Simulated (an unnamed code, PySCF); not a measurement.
C₃H₆BCl, SMILES C=CCBCl. Atoms are numbered in the order given.

```xyz
11

B     -0.4214     0.4504     0.6550
C      0.2759    -0.8046     0.0257
C     -0.6243    -1.6156    -0.8678
C     -0.3981    -1.8643    -2.1590
H      0.5552    -1.4117     0.9145
H      1.2221    -0.5417    -0.4730
H     -1.5421    -2.0025    -0.4054
H      0.5014    -1.4942    -2.6642
H     -1.1032    -2.4478    -2.7586
Cl     0.5106     1.8831     1.0543
H     -1.5952     0.4742     0.9332
```

The structure is a stationary point at ωB97X-D3(BJ)/def2-SVP. Other conformers were not sampled.

Two levels are set side by side: PBE-D3(BJ)/def2-SVP (unnamed code) and ωB97X-D3(BJ)/def2-SVP (PySCF). Each level has its own optimised geometry; the coordinates shown are those of the second. Frequencies come from the Hessian of PySCF at each geometry. Differences are taken from unrounded values.

```
quantity                            ωB97X-D3(BJ)  PBE-D3(BJ)  PBE-D3(BJ) minus ωB97X-D3(BJ)
----------------------------------  ------------  ----------  -----------------------------
mean bond length (Å)                       1.287       1.293                          0.006
bond B1–C2 (Å)                             1.568       1.568                          0.001
bond B1–Cl10 (Å)                           1.755       1.760                          0.005
bond C2–C3 (Å)                             1.505       1.505                         -0.001
bond C3–C4 (Å)                             1.334       1.345                          0.010
bond B1–H11 (Å)                            1.207       1.215                          0.009
bond C2–H5 (Å)                             1.112       1.122                          0.010
bond C2–H6 (Å)                             1.101       1.109                          0.008
bond C3–H7 (Å)                             1.098       1.106                          0.007
bond C4–H8 (Å)                             1.096       1.103                          0.007
bond C4–H9 (Å)                             1.094       1.101                          0.007
highest harmonic wavenumber (cm⁻¹)          3264        3169                            -95
mean harmonic wavenumber (cm⁻¹)             1373        1320                            -53
zero-point energy (kcal/mol)               52.99       50.93                          -2.06
```

Exact exchange shortens and stiffens bonds; PBE has none. Differences between two approximate levels are no errors against the true value.
